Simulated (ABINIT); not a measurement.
# ABINIT run on Fe (Im-3m, 1 atom in the cell): self-consistent single point

Method: PBE, norm-conserving pseudopotentials (PseudoDojo nc-sr-05 PBE standard) (plane waves; ABINIT 10.0.3).

Input as run:

```
# Fe, PseudoDojo nc-sr-05 PBE standard
pp_dirpath "./"
pseudos "Fe.upf"
acell 4.6255374469 4.6255374469 4.6255374469
rprim
        -0.5773502692    0.5773502692    0.5773502692
         0.5773502692   -0.5773502692    0.5773502692
         0.5773502692    0.5773502692   -0.5773502692
natom 1
ntypat 1
znucl 26
typat 1
xcart
         0.0000000000    0.0000000000    0.0000000000
      Angstrom
ecut 45
ixc 11
nsppol 2
spinat 0 0 4
occopt 3
tsmear 0.1 eV
nband 15
kptopt 1
ngkpt 16 16 16
nshiftk 1
shiftk 0 0 0
nstep 60
tolvrs 1.0e-11
prtwf 0
prtden 0
enunit 1
```

The program printed (abridged):

```
 Symmetries : space group Im -3 m (#229); Bravais cI (body-center cubic)

 -outvars: echo values of preprocessed input variables --------
            acell      4.6255374469E+00  4.6255374469E+00  4.6255374469E+00 Bohr
             ecut      4.50000000E+01 Hartree
           enunit           1
              ixc          11
         kptrlatt       16    0    0      0   16    0      0    0   16
          kptrlen      7.40085992E+01
            natom           1
            nband          15
            ngfft          30      30      30
             nkpt         145
           nspden           2
           nsppol           2
            nstep          60
             nsym          48
           ntypat           1
           occopt           3
            rprim     -5.7735026920E-01  5.7735026920E-01  5.7735026920E-01
                       5.7735026920E-01 -5.7735026920E-01  5.7735026920E-01
                       5.7735026920E-01  5.7735026920E-01 -5.7735026920E-01
          spgroup         229
           spinat      0.0000000000E+00  0.0000000000E+00  4.0000000000E+00
           tolvrs      1.00000000E-11
           tsmear      3.67493254E-03 Hartree
            typat      1
            znucl       26.00000

== DATASET  1 ==================================================================

 Exchange-correlation functional for the present dataset will be:
  GGA: Perdew-Burke-Ernzerhof functional - ixc=11
 Citation for XC functional:
  J.P.Perdew, K.Burke, M.Ernzerhof, PRL 77, 3865 (1996)

 Real(R)+Recip(G) space primitive vectors, cartesian coordinates (Bohr,Bohr^-1):
 R(1)= -2.6705553  2.6705553  2.6705553  G(1)=  0.0000000  0.1872270  0.1872270
 R(2)=  2.6705553 -2.6705553  2.6705553  G(2)=  0.1872270  0.0000000  0.1872270
 R(3)=  2.6705553  2.6705553 -2.6705553  G(3)=  0.1872270  0.1872270  0.0000000
 Unit cell volume ucvol=  7.6184165E+01 bohr^3
 Angles (23,13,12)=  1.09471221E+02  1.09471221E+02  1.09471221E+02 degrees

 getcut: wavevector=  0.0000  0.0000  0.0000  ngfft=  30  30  30
         ecut(hartree)=     45.000   => boxcut(ratio)=   2.14777

12 -101130 2 -1 1426                          pspcod,pspxc,lmax,lloc,mmax
     nproj     2     2     2

   2.40041883E+02                                ecore*ucvol(ha*bohr**3)

_setup2: Arith. and geom. avg. npw (full set) are    1098.304    1098.279

--- !BeginCycle
solver: {iscf: 7, nstep: 60, nline: 4, wfoptalg: 0, }
tolerances: {tolvrs: 1.00E-11, }
...

     iter   Etot(hartree)     deltaE(h) residm    vres2    magn
 ETOT  1  -125.28921359459    -1.25E+02 4.78E-01 4.46E+01 2.722
 ETOT  2  -125.33367279519    -4.45E-02 1.30E-01 3.93E+01 2.469
 ETOT  3  -125.33761466407    -3.94E-03 1.25E-02 1.63E+01 2.324
 ETOT  4  -125.34004645800    -2.43E-03 2.25E-03 6.74E-02 2.278
 ETOT  5  -125.34006755914    -2.11E-05 5.98E-04 3.25E-03 2.263
 ETOT  6  -125.34006992397    -2.36E-06 4.71E-04 6.84E-04 2.257
 ETOT  7  -125.34007039274    -4.69E-07 1.56E-04 1.21E-04 2.254
 ETOT  8  -125.34007046797    -7.52E-08 1.72E-04 3.52E-06 2.252
 ETOT  9  -125.34007047047    -2.50E-09 8.22E-05 2.28E-08 2.252
 ETOT 10  -125.34007047048    -8.54E-12 1.05E-04 4.77E-11 2.252
 ETOT 11  -125.34007047048    -7.67E-12 5.55E-05 1.04E-11 2.252
 ETOT 12  -125.34007047048     3.06E-12 6.90E-05 8.36E-15 2.252

 At SCF step   12       vres2   =  8.36E-15 < tolvrs=  1.00E-11 =>converged.

 Cartesian components of stress tensor (hartree/bohr^3)
  sigma(1 1)= -1.03084108E-04  sigma(3 2)=  0.00000000E+00
  sigma(2 2)= -1.03084108E-04  sigma(3 1)=  0.00000000E+00
  sigma(3 3)= -1.03084108E-04  sigma(2 1)=  0.00000000E+00

 Integrated electronic and magnetization densities in atomic spheres:
 Radius=ratsph(iatom), smearing ratsm=  0.0000. Diff(up-dn)=approximate z local magnetic moment.
 Atom    Radius    up_density   dn_density  Total(up+dn)  Diff(up-dn)
    1   2.00000     8.210509     5.905073     14.115582     2.305436
  Sum:              8.210509     5.905073     14.115582     2.305436
 Total magnetization (from the atomic spheres):             2.305436
 Total magnetization (exact up - dn):                       2.251858

 ----iterations are completed or convergence reached----

 reduced coordinates (array xred) for    1 atoms
       0.000000000000      0.000000000000      0.000000000000
 cartesian forces (eV/Angstrom) at end:
    1     -0.00000000000000    -0.00000000000000    -0.00000000000000
 frms,max,avg= 0.0000000E+00 0.0000000E+00   0.000E+00  0.000E+00  0.000E+00 e/A
 length scales=  4.625537446900  4.625537446900  4.625537446900 bohr
              =  2.447728994379  2.447728994379  2.447728994379 angstroms
 Fermi (or HOMO) energy (eV) =  13.34091   Average Vxc (eV)= -13.86964
 Eigenvalues (   eV  ) for nkpt= 145  k points, SPIN UP:
 kpt#   1, nband= 15, wtk=  0.00024, kpt=  0.0000  0.0000  0.0000 (reduced coord)
 -74.69133  -40.56455  -40.56455  -40.56455    4.83661   10.94773   10.94773   10.94773
  12.17359   12.17359   37.83204   37.83204   37.83204   43.37826   43.37826
 prteigrs : prtvol=0 or 1, do not print more k-points.

 Eigenvalues (   eV  ) for nkpt= 145  k points, SPIN DOWN:
 kpt#   1, nband= 15, wtk=  0.00024, kpt=  0.0000  0.0000  0.0000 (reduced coord)
 -72.13733  -37.87550  -37.87550  -37.87550    4.91429   13.09513   13.09513   13.09513
  15.20595   15.20595   37.57484   37.57484   37.57484   43.56777   43.56777
 prteigrs : prtvol=0 or 1, do not print more k-points.

--- !EnergyTerms
comment             : Components of total free energy in Hartree
kinetic             :  5.74675188291122E+01
hartree             :  3.05096947846101E+01
xc                  : -1.77899830087490E+01
Ewald energy        : -8.72144237666634E+01
psp_core            :  3.15081070319120E+00
local_psp           : -1.04614599998397E+02
non_local_psp       : -6.84794854152964E+00
internal            : -1.25338930998425E+02
'-kT*entropy'       : -1.13947205536889E-03
total_energy        : -1.25340070470480E+02
total_energy_eV     : -3.41067677061169E+03
band_energy         : -1.08339378133020E+01
...

-Cartesian components of stress tensor (GPa)         [Pressure=  3.0328E+00 GPa]
- sigma(1 1)= -3.03283866E+00  sigma(3 2)=  0.00000000E+00
- sigma(2 2)= -3.03283866E+00  sigma(3 1)=  0.00000000E+00
- sigma(3 3)= -3.03283866E+00  sigma(2 1)=  0.00000000E+00

 Calculation completed.
```

The run converged in 12 iterations.

The starting cell comes from a database of computed structures (which also holds hypothetical and non-ambient phases and stackings), without a prior relaxation at this level. Its lattice was rescaled by a random factor within 2.5 % of one. With one magnetic atom in the cell only a parallel order is possible. With a pressure of about 3 GPa the cell is away from its equilibrium volume at this level.

Cost on one core of a shared machine: roughly 2 min.
